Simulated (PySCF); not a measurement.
2,3-dichlorobuta-1,3-diene (C4H4Cl2), SMILES C=C(Cl)C(=C)Cl. Geometry optimised at B3LYP-D3(BJ)/def2-SVP. One conformer was computed; it need not be the lowest.

Computed equilibrium geometry at B3LYP-D3(BJ)/def2-SVP (PySCF confirms it by a frequency run) as a Z-matrix, and its point group (one conformer of several):
point group C2h.
```
C
C 1 1.3394
H 2 1.0895 1 120.08
H 2 1.0902 3 119.16 1 180.00
C 1 1.4753 2 126.09 3 0.00
C 5 1.3394 1 126.09 2 180.00
H 6 1.0895 5 120.08 1 0.00
H 6 1.0902 7 119.16 5 180.00
Cl 1 1.7585 2 118.89 3 180.00
Cl 5 1.7585 6 118.89 7 180.00
```
